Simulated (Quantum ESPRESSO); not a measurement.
# Input and output of a self-consistent single point for NaF (Fm-3m, 2 atoms in the cell) (Quantum ESPRESSO)

Method of the run: PBE, PseudoDojo stringent norm-conserving (PBE) pseudopotentials (plane waves; Quantum ESPRESSO).

This input was run:

```fortran
&CONTROL
  calculation = 'scf',
  prefix = 'naf',
  outdir = './out',
  pseudo_dir = './',
  tprnfor = .true.,
  tstress = .true.,
/
&SYSTEM
  ibrav = 0,
  celldm(1) = 6.0595166738,
  nat = 2,
  ntyp = 2,
  ecutwfc = 90,
  occupations = 'fixed',
  nbnd = 12,
/
&ELECTRONS
  conv_thr = 1.0e-11,
/
ATOMIC_SPECIES
Na    22.9898  Na.upf
F     18.9984  F.upf
CELL_PARAMETERS {alat}
   0.0000000000     0.7071067812     0.7071067812
   0.7071067812     0.0000000000     0.7071067812
   0.7071067812     0.7071067812     0.0000000000
ATOMIC_POSITIONS {crystal}
Na    0.0000000000    0.0000000000    0.0000000000
F     0.5000000000    0.5000000000    0.5000000000
K_POINTS {automatic}
10 10 10  0 0 0
```

Output, abridged:

```
     Message from routine setup:
     using ibrav=0 with symmetry is DISCOURAGED, use correct ibrav instead
     G-vector sticks info
     --------------------
     sticks:   dense  smooth     PW     G-vecs:    dense   smooth      PW
     Sum         913     913    271                18149    18149    2975

     bravais-lattice index     =            0
     lattice parameter (alat)  =       6.0595  a.u.
     unit-cell volume          =     157.3254 (a.u.)^3
     number of atoms/cell      =            2
     number of atomic types    =            2
     number of electrons       =        16.00
     number of Kohn-Sham states=           12
     kinetic-energy cutoff     =      90.0000  Ry
     charge density cutoff     =     360.0000  Ry
     scf convergence threshold =      1.0E-11
     mixing beta               =       0.7000
     number of iterations used =            8  plain     mixing
     Exchange-correlation= PBE
                           (   1   4   3   4   0   0   0)

     crystal axes: (cart. coord. in units of alat)
               a(1) = (   0.000000   0.707107   0.707107 )
               a(2) = (   0.707107   0.000000   0.707107 )
               a(3) = (   0.707107   0.707107   0.000000 )

     reciprocal axes: (cart. coord. in units 2 pi/alat)
               b(1) = ( -0.707107  0.707107  0.707107 )
               b(2) = (  0.707107 -0.707107  0.707107 )
               b(3) = (  0.707107  0.707107 -0.707107 )

     ./Na.upf
     Pseudo is Norm-conserving, Zval =  9.0
     Using radial grid of 1992 points,  4 beta functions with:

     ./F.upf
     Pseudo is Norm-conserving + core correction, Zval =  7.0
     Using radial grid of  832 points,  5 beta functions with:

     atomic species   valence    mass     pseudopotential
     Na                9.00    22.98980     Na( 1.00)
     F                 7.00    18.99840     F ( 1.00)

     48 Sym. Ops., with inversion, found

   Cartesian axes

     site n.     atom                  positions (alat units)
         1        Na     tau(   1) = (   0.0000000   0.0000000   0.0000000  )
         2        F      tau(   2) = (   0.7071068   0.7071068   0.7071068  )

     number of k points=    47
                       cart. coord. in units 2pi/alat
        k(    1) = (   0.0000000   0.0000000   0.0000000), wk =   0.0020000
        k(    2) = (   0.0707107   0.0707107  -0.0707107), wk =   0.0160000
        k(    3) = (   0.1414214   0.1414214  -0.1414214), wk =   0.0160000
   [... 44 lines left out ...]

     Dense  grid:    18149 G-vectors     FFT dimensions: (  40,  40,  40)

     Initial potential from superposition of free atoms

     starting charge      15.9937, renormalised to      16.0000

     Self-consistent Calculation

     iteration #  1     ecut=    90.00 Ry     beta= 0.70
     Davidson diagonalization with overlap
     ethr =  1.00E-02,  avg # of iterations =  4.6

     total energy              =    -140.87892848 Ry
     estimated scf accuracy    <       0.20249796 Ry

     iteration #  2     ecut=    90.00 Ry     beta= 0.70
     Davidson diagonalization with overlap
     ethr =  1.27E-03,  avg # of iterations =  2.2

     total energy              =    -140.93106294 Ry
     estimated scf accuracy    <       0.15805912 Ry

     iteration #  3     ecut=    90.00 Ry     beta= 0.70
     Davidson diagonalization with overlap
     ethr =  9.88E-04,  avg # of iterations =  2.1

     total energy              =    -140.96378149 Ry
     estimated scf accuracy    <       0.00130206 Ry

   [... 5 blocks of this kind left out ...]

     iteration #  9     ecut=    90.00 Ry     beta= 0.70
     Davidson diagonalization with overlap
     ethr =  8.09E-12,  avg # of iterations =  2.0

     total energy              =    -140.96395568 Ry
     estimated scf accuracy    <          3.3E-11 Ry

     iteration # 10     ecut=    90.00 Ry     beta= 0.70
     Davidson diagonalization with overlap
     ethr =  2.08E-13,  avg # of iterations =  2.0

     End of self-consistent calculation

          k = 0.0000 0.0000 0.0000 (  2229 PWs)   bands (ev):

   -45.4749 -17.7741 -17.3547 -17.3547 -17.3547   1.4299   1.4299   1.4299
     8.1390  20.9951  20.9951  20.9951

          k = 0.0707 0.0707-0.0707 (  2244 PWs)   bands (ev):

   -45.4732 -17.9065 -17.3561 -17.3561 -17.2080   1.2193   1.4021   1.4021
     8.5107  19.6683  21.1659  21.1659

   [... 45 blocks of this kind left out ...]

     highest occupied, lowest unoccupied level (ev):     1.4299    8.1390

!    total energy              =    -140.96395568 Ry
     estimated scf accuracy    <          7.4E-12 Ry

     The total energy is the sum of the following terms:
     one-electron contribution =     -74.62215213 Ry
     hartree contribution      =      44.25931738 Ry
     xc contribution           =     -25.02522556 Ry
     ewald contribution        =     -85.57589536 Ry

     convergence has been achieved in  10 iterations

     Forces acting on atoms (cartesian axes, Ry/au):

     atom    1 type  1   force =     0.00000000    0.00000000    0.00000000
     atom    2 type  2   force =    -0.00000000    0.00000000    0.00000000

     Total force =     0.000000     Total SCF correction =     0.000000

          total   stress  (Ry/bohr**3)                   (kbar)     P=       61.02
   0.00041480   0.00000000  -0.00000000           61.02        0.00       -0.00
  -0.00000000   0.00041480   0.00000000           -0.00       61.02        0.00
   0.00000000   0.00000000   0.00041480            0.00        0.00       61.02

   JOB DONE.
```

The run converged in 10 iterations.

The starting cell comes from a database of computed structures (which also holds hypothetical and non-ambient phases and stackings), without a prior relaxation at this level. Its lattice was rescaled by a random factor within 2.5 % of one. With a pressure of about 6 GPa the cell is away from its equilibrium volume at this level.
